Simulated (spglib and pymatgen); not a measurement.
# LuNiGe in Pnma

Space group Pnma (No. 62); a = 6.6944 Å, b = 4.1448 Å, c = 7.1525 Å, α = 90.00°, β = 90.00°, γ = 90.00°

| atom | site | symmetry | x | y | z |
|---|---|---|---|---|---|
| Lu | 4c | .m. | 0.0069 | 0.2500 | 0.7926 |
| Ni | 4c | .m. | 0.3077 | 0.2500 | 0.0801 |
| Ge | 4c | .m. | 0.1996 | 0.2500 | 0.4100 |

Problem. List all atoms of the conventional cell.

Solution. 12 atoms, in fractional coordinates:

```csv
atom,x,y,z
Lu,0.0069,0.2500,0.7926
Lu,0.4931,0.7500,0.2926
Lu,0.5069,0.2500,0.7074
Lu,0.9931,0.7500,0.2074
Ni,0.1923,0.7500,0.5801
Ni,0.3077,0.2500,0.0801
Ni,0.6923,0.7500,0.9199
Ni,0.8077,0.2500,0.4199
Ge,0.1996,0.2500,0.4100
Ge,0.3004,0.7500,0.9100
Ge,0.6996,0.2500,0.0900
Ge,0.8004,0.7500,0.5900
```

Structure: Materials Project mp-19922, relaxed with DFT. Analysis: spglib and pymatgen, 0.01 Å.
